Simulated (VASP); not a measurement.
# Lattice of RbAu5 across functionals and dispersion corrections, part 3 of 3

Which functional gives the lattice of RbAu5 as experiment finds it, and is a dearer one worth its cost? The start is a cell from a database of measured crystal structures.

VASP 6.6.1, plane waves and PAW; the level of theory is named at each step.

Still holding for the runs below: The k-mesh is coarse for a metal.

So far. Step 3 (Relaxation with LDA): It ends at 20.61 Å³/atom, -3.2 % from the start, with 0.00 GPa left. The conventional cell has a = 5.669 and c = 4.444 Å. Step 4 (Relaxation with PBE): It ends at 22.67 Å³/atom, +6.5 % from the start, with 0.00 GPa left. The conventional cell has a = 5.900 and c = 4.513 Å.

### 5. Relaxation with r2SCAN (continued)

Level of this step: r2SCAN; plane waves and PAW (Rb_sv, Au) (VASP).

Step by step:

| step | energy less that of the first step (eV) | largest force (eV/Å) | pressure (GPa) | volume (Å³) |
| --- | --- | --- | --- | --- |
| 1 | 0.0000 | 0.0000 | 3.25 | 127.72 |
| 2 | -0.0053 | 0.0000 | -2.59 | 135.88 |
| 3 | -0.0405 | 0.0000 | 0.02 | 131.81 |
| 4 | -0.0408 | 0.0000 | 0.02 | 131.88 |
| 5 | -0.0412 | 0.0000 | 0.00 | 132.08 |

| conventional cell, symmetrised | before | after | change |
| --- | --- | --- | --- |
| a (Å) | 5.762 | 5.837 | +1.3 % |
| b (Å) | 5.762 | 5.837 | +1.3 % |
| c (Å) | 4.442 | 4.477 | +0.8 % |
| volume (Å³/atom) | 21.29 | 22.01 | +3.4 % |

The relaxed structure:

```xyz
6
Lattice="5.8367 0.0000 0.0000 -2.9184 5.0548 0.0000 0.0000 0.0000 4.4768" Properties=species:S:1:pos:R:3 pbc="T T T"
Rb    0.0000    0.0000    0.0000
Au    0.0000    3.3698    0.0000
Au    2.9184    1.6849    0.0000
Au    2.9184    0.0000    2.2384
Au    1.4592    2.5274    2.2384
Au   -1.4592    2.5274    2.2384
```

It ends at 22.01 Å³/atom, +3.4 % from the start, with 0.00 GPa left. The conventional cell has a = 5.837 and c = 4.477 Å.

### 6. Relaxation with PBEsol + D3(BJ)

This step: PBEsol with D3(BJ); plane waves and PAW (Rb_sv, Au) (VASP 6.6.1).

A dispersion term adds the long-range attraction that semilocal functionals lack. D3 with Becke-Johnson damping keeps a finite attraction at short range.

File INCAR:

```
SYSTEM = RbAu5
PREC = Accurate
ENCUT = 520
EDIFF = 1E-06
NELM = 100
ISMEAR = -1
SIGMA = 0.05
LREAL = .FALSE.
ALGO = Normal
GGA = PS
IVDW = 12
NBANDS = 39
LASPH = .TRUE.
LORBIT = 11
LWAVE = .FALSE.
LCHARG = .FALSE.
KPAR = 2
IBRION = 2
NSW = 60
ISIF = 3
EDIFFG = -0.01
```

File POSCAR:

```
RbAu5
1.0
    5.7620000000      0.0000000000      0.0000000000
   -2.8810000000      4.9900383766      0.0000000000
    0.0000000000      0.0000000000      4.4420000000
Rb Au
1 5
Direct
    0.0000000000      0.0000000000      0.0000000000
    0.3333333333      0.6666666667      0.0000000000
    0.6666666667      0.3333333333      0.0000000000
    0.5000000000      0.0000000000      0.5000000000
    0.5000000000      0.5000000000      0.5000000000
    0.0000000000      0.5000000000      0.5000000000
```

File KPOINTS:

```
Automatic mesh
0
Gamma
5 5 5
0 0 0
```

The projector-augmented-wave data sets are Rb_sv and Au (PBE family, release 64).

Command:

```console
mpirun -np 2 vasp_std
```

The log of the run:

```text
[banner, memory and clock lines left out]
running    2 mpi-ranks, on    1 nodes
[...]
[... a notice as in an earlier step ...]

 LDA part: xc-table for (Slater+PW92), standard interpolation
 POSCAR, INCAR and KPOINTS ok, starting setup
[...]
entering main loop
       N       E                     dE             d eps       ncg     rms          rms(c)
[... 13 cycles as in an earlier step ...]
   1 F= -.24559068E+02 E0= -.24551720E+02  d E =-.245591E+02
[... from here on, the cycles between the ionic steps are left out ...]
   2 F= -.24558420E+02 E0= -.24553563E+02  d E =0.648674E-03
   3 F= -.24629285E+02 E0= -.24623121E+02  d E =-.702171E-01
   4 F= -.24629273E+02 E0= -.24623135E+02  d E =-.702045E-01
   5 F= -.24639816E+02 E0= -.24634392E+02  d E =-.105436E-01
   6 F= -.24643295E+02 E0= -.24638351E+02  d E =-.140226E-01
   7 F= -.24643368E+02 E0= -.24638378E+02  d E =-.140952E-01
   8 F= -.24643184E+02 E0= -.24638180E+02  d E =0.183979E-03
   9 F= -.24643604E+02 E0= -.24638607E+02  d E =-.236531E-03
[...]
reached required accuracy - stopping structural energy minimisation
```

Wall time 2 min (2 MPI ranks of Intel Xeon 6975P-C (Granite Rapids), shared host); peak memory 0.65 GiB.

OUTCAR, selected parts (step 6):

```text
 Edisp (eV)   -3.16742

 Edisp (eV)   -3.17734

  Total      -0.00304    -0.00304     0.00969     0.00000     0.00000     0.00000
  in kB      -0.03997    -0.03997     0.12721     0.00000     0.00000     0.00000
  external pressure =        0.02 kB  Pullay stress =        0.00 kB

 POSITION                                       TOTAL-FORCE (eV/Angst)
 -----------------------------------------------------------------------------------
      0.00000      0.00000      0.00000         0.000000     -0.000000      0.000000
     -0.00000      3.24752     -0.00000        -0.000000     -0.000000     -0.000000
      2.81243      1.62376     -0.00000         0.000000      0.000000      0.000000
      2.81243     -0.00000      2.22625         0.000000      0.000000      0.000000
      1.40622      2.43564      2.22625         0.000000      0.000000      0.000000
     -1.40622      2.43564      2.22625         0.000000     -0.000000      0.000000
 -----------------------------------------------------------------------------------
    total drift:                               -0.000000      0.000000     -0.000000

  FREE ENERGIE OF THE ION-ELECTRON SYSTEM (eV)
  ---------------------------------------------------
  free  energy   TOTEN  =       -24.6436044876 eV

  energy  without entropy=      -24.6336101230  energy(sigma->0) =      -24.63860731

[... 2 parts as in an earlier step ...]

[... 2 further parts left out ...]
[key lines of the parts left out:]
E-fermi :   7.0415
```

Dispersion corrections of this kind ignore metallic screening and tend to overbind metals.

It ends at 20.33 Å³/atom, -4.5 % from the start, with 0.00 GPa left. The conventional cell has a = 5.625 and c = 4.453 Å. Against plain PBEsol, the dispersion term moves a by -1.8 % and c by -0.4 %.

### 7. The cells as a table

This step: relaxed cells at several levels; plane waves and PAW (VASP 6.6.1).

Derived from the runs above.

Lengths are those of the conventional cell; cost is the wall time of each run, as given at its step, times its ranks, without the set-up around it. Results by level, by row:

| level | volume (Å³/atom) | change from the start (%) | a (Å) | c (Å) | cost (core minutes) |
| --- | --- | --- | --- | --- | --- |
| PBEsol | 21.19 | -0.5 | 5.73 | 4.47 | 2.13 |
| LDA | 20.61 | -3.2 | 5.669 | 4.444 | 3.5 |
| PBE | 22.67 | 6.5 | 5.9 | 4.513 | 4.43 |
| r2SCAN | 22.01 | 3.4 | 5.837 | 4.477 | 8.67 |
| PBEsol + D3(BJ) | 20.33 | -4.5 | 5.625 | 4.453 | 4 |

### 8. Outcome

* volume, PBEsol: 21.19 Å³/atom
* volume, LDA: 20.61 Å³/atom
* volume, PBE: 22.67 Å³/atom
* volume, r2SCAN: 22.01 Å³/atom
* volume, PBEsol + D3(BJ): 20.33 Å³/atom

In words: For RbAu5 the levels give volumes between 20.33 Å³/atom (PBEsol + D3(BJ)) and 22.67 Å³/atom (PBE), a spread of 11.5 %, while the cost of the finished runs spans a factor of 4.1. Against the volume of the start, a cell from experiment, PBEsol comes nearest (-0.5 %) and PBE lies farthest (+6.5 %); thermal expansion is in that cell alone. Within 2 % of it: PBEsol. The costs hold the number of ionic steps as well as the price of the functional. Against the listed lengths the levels give a from -2.4 % to +2.4 % and c from under 0.05 % to +1.6 %. Adding D3(BJ) to PBEsol changes the volume by -4.0 % (a by -1.8 % and c by -0.4 %). Pairwise corrections of the D and TS kind ignore the screening in a metal, so they may overbind here. Within 0.02 Å all end in space group P6/mmm; the runs can't lower the symmetry of the start. The k-sampling is coarse for a metal, so the Fermi level, pressures and the shape of the cell carry errors. Spin-orbit coupling is left out. Each is a single relaxation on the plane waves of the start cell, so larger changes of volume carry a basis-set error that was not tested here. Zero-point and thermal expansion are not included.

[Lines on the potential files, build, host, timing and source positions are cut from VASP's logs without a mark.]

[Logs are printed without paths, hosts, clocks, repeated set-up lines and the standing remarks that a program may print on its own settings, such as how far it seeks lower states.]

[Hosts, paths, dates, database ids (printed as entryN), source tags and the programs' standing remarks are cut or masked in the printed files.]

[A measured line is paired with the nearest computed mode of its activity, which favours agreement.]

[In band tables of VASP the shares of atoms and orbitals are scaled to a sum of 1 inside the atoms' spheres.]
